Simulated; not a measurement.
Quick settings and what they miss: GaCu₃ (P1, 4 atoms in the cell)

Self-consistent single point.

```
GaCu3
1.0
   -1.81669     1.81669     3.67901
    1.81669    -1.81669     3.67901
    1.81669     1.81669    -3.67901
Ga Cu
1 3
Direct
  0.00216   0.00114   0.00644
  0.76035   0.23950   0.52112
  0.24428   0.75451   0.49316
  0.49320   0.50485   0.97928
```

Method: PBEsol, PAW files made with PBE (plane waves).

Base settings: basis.ecutwfc = 420 eV; kpoints.mp_grid.grid = 8 8 10; kpoints.mp_grid.shift = 0.5 0.5 0.5; hamiltonian.xc = pbesol; hamiltonian.pseudopotentials = {kind: paw} (the program's default PAW files); scf.occupations.method = fermi_dirac; scf.occupations.width = 0.1 eV.

Tight run (finer mesh or higher cutoff; not a proven limit): basis.ecutwfc: 420 eV → 590 eV; kpoints.mp_grid.grid: 8 8 10 → 11 11 14; scf.convergence.dr2_threshold: default (1e-07 eV) → 1e-09 eV. It gave Fermi level (on the code's own zero) 16.10 eV; pressure -0.48 GPa; largest force (vector length) 0.741 eV/Å.

Quick runs, as changes from the base:
- A: the base itself
- B: basis.ecutwfc: 420 eV → 210 eV; kpoints.mp_grid.grid: 8 8 10 → 8 8 8; scf.occupations.method: fermi_dirac → cold; scf.occupations.width: 0.1 eV → 0.2 eV; scf.convergence.dr2_threshold: default (1e-07 eV) → 0.001 eV
- C: basis.ecutwfc: 420 eV → 295 eV; kpoints.mp_grid.grid: 8 8 10 → 4 4 4
- D: basis.ecutwfc: 420 eV → 250 eV; kpoints.mp_grid.grid: 8 8 10 → 1 1 1; scf.occupations.width: 0.1 eV → 0.272 eV
- E: basis.ecutwfc: 420 eV → 250 eV; kpoints.mp_grid.grid: 8 8 10 → 3 3 3; scf.occupations.method: fermi_dirac → methfessel_paxton; scf.occupations.width: 0.1 eV → 0.5 eV
- F: basis.ecutwfc: 420 eV → 250 eV; kpoints.mp_grid.grid: 8 8 10 → 6 6 6; hamiltonian.xc: pbesol → lda; scf.occupations.method: fermi_dirac → methfessel_paxton; scf.occupations.width: 0.1 eV → 0.136 eV [LDA (PW92)]

Energies are extrapolated to zero smearing width, which holds to low order in the width alone.

Dashes: energy of F, another energy zero.

† marks runs with another functional, U, potentials or spin treatment: their distance from the tight run is not a convergence error alone.

The count of work is k-points × plane waves × bands × iterations; it is no time. 

Pressures in the table are the program's without its Pulay estimate, at a fixed set of plane waves; the tight run's value above holds the estimate.

The starting cell comes from a database of computed structures (which also holds hypothetical and non-ambient phases and stackings), without a prior relaxation at this level. Its atoms were displaced at random from the sites of space group no. 139. Spin polarisation is off.

```csv
run,energy less tight (meV/atom),pressure less tight (GPa),largest miss in a force vector (eV/Å),count of work / tight
A,2.0,-0.14,0.002,0.17
B,6152.7,-415.60,0.311,0.027
C,186.4,-20.95,0.055,0.0085
D,1424.7,-107.30,0.856,0.00022
E,1316.3,-120.14,0.268,0.0024
F†,–,-122.73,0.302,0.022
```

Among the runs at the tight run's level, the energy misses run from 2.0 to 6152.7 meV/atom.

Keys are those of the program.
